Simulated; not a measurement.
Scan of Mg₃ (cation, charge +1), lowest doublet found (which spin is the ground state isn't settled by this scan): linear chain of 3 equally spaced Mg atoms, symmetric stretch. Scanned: Mg-Mg spacing.

Levels: UKS-CAM-B3LYP/cc-pVTZ = unrestricted CAM-B3LYP/cc-pVTZ run with an electronic-structure code; FCI/cc-pVTZ = unnamed code with full CI/cc-pVTZ, frozen core.

Energies relative to the lowest point of each profile, in eV:

| r / Å | UKS-CAM-B3LYP/cc-pVTZ |
|---|---|
| 2.88 | 0.071 |
| 3.10 | 0.000 |
| 3.56 | 0.236 |
| 3.88 | 0.486 |
| 4.25 | 0.756 |
| 4.65 | 0.988 |
| 5.27 | 1.217 |
| 5.89 | 1.327 |
| 6.82 | 1.383 |
| 7.75 | 1.391 |
| 8.99 | 1.380 |
| 10.54 | 1.362 |

**Question.** Estimate the FCI/cc-pVTZ values at these points.

**Answer.** 2.88: 0.088; 3.10: 0.000; 3.56: 0.265; 3.88: 0.564; 4.25: 0.901; 4.65: 1.211; 5.27: 1.560; 5.89: 1.770; 6.82: 1.926; 7.75: 1.991; 8.99: 2.022; 10.54: 2.036 (eV).

The scan ran from 2.17 to 10.54; beyond the range shown the relaxed coordinates jump or full CI changes its symmetry label.
